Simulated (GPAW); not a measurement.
# Ni3 Cu3 Ni3 001: which magnetic order is lowest

Does Ni3 Cu3 Ni3 001 prefer parallel or opposed moments, or none?

Program: GPAW 26.7.0. Level of theory: PBE; plane waves with GPAW's PAW setups, scalar-relativistic. Results are calculated unless marked as measured.

### 1. The starting structure

The cell holds 9 atoms: 6 Ni and 3 Cu. Its edges and angles: a = 2.556 Å, b = 2.556 Å, c = 25.759 Å, α = 90.0°, β = 90.0°, γ = 90.0°. ideal sites on the substrate's mesh, layer spacings from atomic volumes, unrelaxed, 12 A of vacuum. Vacuum lies along c.

### 2. Order 1, typed as ferro ++++++

Parallel moments need no larger cell; this start tests for a ferromagnetic state only.

File order1.py:

```python
import json
import numpy as np
from ase import Atoms
from ase.parallel import paropen, parprint
from gpaw import GPAW

atoms = Atoms(['Ni', 'Ni', 'Ni', 'Cu', 'Cu', 'Cu', 'Ni', 'Ni', 'Ni'],
    cell=[[2.556191, 0.0, 0.0],
         [0.0, 2.556191, 0.0],
         [0.0, 0.0, 25.758563]],
    scaled_positions=[[0.0, 0.0, 0.232932],
         [0.5, 0.5, 0.297694],
         [0.0, 0.0, 0.362456],
         [0.5, 0.5, 0.429891],
         [0.0, 0.0, 0.5],
         [0.5, 0.5, 0.570109],
         [0.0, 0.0, 0.637544],
         [0.5, 0.5, 0.702306],
         [0.0, 0.0, 0.767068]],
    pbc=True,
    magmoms=[0.8, 0.8, 0.8, 0.0, 0.0, 0.0, 0.8, 0.8, 0.8])
atoms.calc = GPAW(mode={'name': 'pw', 'ecut': 450},
    xc='PBE',
    kpts={'size': (20, 20, 1), 'gamma': True},
    occupations={'name': 'fermi-dirac', 'width': 0.05},
    convergence={'density': 1e-05, 'energy': 1e-05},
    maxiter=200,
    mixer={'name': 'pulay', 'beta': 0.03, 'nmaxold': 8, 'weight': 100},
    symmetry={'tolerance': 1e-4},
    txt='order1.txt')
e = atoms.get_potential_energy(force_consistent=True)
res = {'free_energy': e, 'energy_sigma0': atoms.get_potential_energy(), 'fermi_energy': atoms.calc.get_fermi_level()}
res['moments'] = atoms.get_magnetic_moments().tolist()
res['total'] = atoms.get_magnetic_moment()
parprint('site moments (muB):', np.round(res['moments'], 3))
parprint(f"total moment: {res['total']:.3f} muB")
parprint(f'free energy: {e:.6f} eV')
atoms.calc.write('order1.gpw')
with paropen('results.json', 'w') as f:
    json.dump(res, f)
```

Launch:

```console
$ OMP_NUM_THREADS=1 mpirun -n 4 gpaw python order1.py > order1.log
```

The next run changes these lines of the input before it:

```diff
@@ -20,3 +20,3 @@
     pbc=True,
-    magmoms=[0.8, 0.8, 0.8, 0.0, 0.0, 0.0, 0.8, 0.8, 0.8])
+    magmoms=[0.8, 0.8, 0.8, 0.0, 0.0, 0.0, -0.8, -0.8, -0.8])
 atoms.calc = GPAW(mode={'name': 'pw', 'ecut': 450},
@@ -29,3 +29,3 @@
     symmetry={'tolerance': 1e-4},
-    txt='order1.txt')
+    txt='order2.txt')
 e = atoms.get_potential_energy(force_consistent=True)
@@ -37,3 +37,3 @@
 parprint(f'free energy: {e:.6f} eV')
-atoms.calc.write('order1.gpw')
+atoms.calc.write('order2.gpw')
 with paropen('results.json', 'w') as f:
```

What does the calculation give for the largest site moment?

Opposed moments of equal size cancel, so the cell has no net moment. Symmetry leaves 5 kinds of site among the 9 atoms, and equivalent atoms carry values of equal size. The lowest state found is antiferromagnetic, reached from the start antiferro +++---, with moments up to 0.787 μB.

| Quantity | Value |
| --- | --- |
| lowest state found | antiferromagnetic (started as antiferro +++---) |
| largest site moment | 0.787 μB |
| next state | ferromagnetic, 0.0288 meV a seeded atom higher |

The two lowest states lie so close that the mesh, the functional or spin–orbit coupling could swap them. Only 2 starts are shown; other collinear patterns, canted and longer-period orders are not.

Measured cost of this study's runs, whether or not they are used above (GPAW, whole script, PBE, CuNi2, 9 atoms, k-mesh 20×20×1, cutoff 450 eV): 2 runs, 13 to 14 min each, on 4 MPI ranks of Arm Neoverse V1, shared host.

[Logs and program files are shortened in this print: banners, set-up blocks, solver, clock and traceback lines can be left out without a mark of their own.]

[Logs are printed without paths, hosts, clocks, repeated set-up lines and the standing remarks that a program may print on its own settings, such as how far it seeks lower states.]

[Hosts, paths, dates, database ids (printed as entryN), source tags and the programs' standing remarks are cut or masked in the printed files.]

[Where a cell is said to come from a database of computed structures, the database is the Materials Project.]
